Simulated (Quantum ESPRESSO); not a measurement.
## Rb$_{2}$LiYBr$_{6}$ (Fm-3m) under strain

```
CELL_PARAMETERS angstrom
      0.00000     5.55035     5.55035
      5.55035     0.00000     5.55035
      5.55035     5.55035     0.00000
ATOMIC_POSITIONS crystal
  Rb 0.75000 0.75000 0.75000
  Rb 0.25000 0.25000 0.25000
  Li 0.50000 0.50000 0.50000
  Y  0.00000 0.00000 0.00000
  Br 0.74864 0.25136 0.25136
  Br 0.25136 0.74864 0.74864
  Br 0.25136 0.74864 0.25136
  Br 0.74864 0.25136 0.74864
  Br 0.25136 0.25136 0.74864
  Br 0.74864 0.74864 0.25136
```
The cell was made here from a computed Materials Project entry: atoms relaxed in the unchanged cell (PBE without dispersion, pw.x of a modified build of Quantum ESPRESSO, symmetry kept). The parent is Rb2LiYBr6 in Fm-3m; whether this form has been observed was not checked. Stability against distortions was not tested. The run has no spin polarisation.

The last row's change in full: strained by +2 % along the cube axis and by -1 % across it, atoms relaxed (PBE, pw.x of Quantum ESPRESSO); the other rows go along the same path.

Method: field gradients by the PAW reconstruction of the field gradient on a scalar-relativistic PBE ground state (Quantum ESPRESSO, JTH datasets), 20 Ha, k-mesh 4×4×4 through Γ. Values are those of the named site's first atom. Cores are frozen. Against all-electron runs on small test molecules, this scheme's |Vzz| missed by +6 % on Li, −5 % on Br. Rb, Y had no test against all-electron runs.

Unchanged cell: Vzz Rb (a.u.) = 0.000, Vzz Li (a.u.) = 0.000, Vzz Y (a.u.) = 0.000, Vzz Br1 (a.u.) = 1.110, Vzz Br2 (a.u.) = 1.110.

How do these values move along the path (axial strain (%): -2, +2)?


```csv
axial strain (%),Vzz Rb (a.u.),Vzz Li (a.u.),Vzz Y (a.u.),Vzz Br1 (a.u.),Vzz Br2 (a.u.)
-2,-0.004,-0.005,-0.033,1.084,1.138
0,0.000,0.000,0.000,1.110,1.110
+2,0.007,0.004,0.033,1.122,1.064
```

As single numbers, gradients under 0.02 a.u. lie near what cutoff and mesh leave (some 0.003 a.u. in our sweeps); these rows share cutoff and mesh counts, so their differences are steadier.
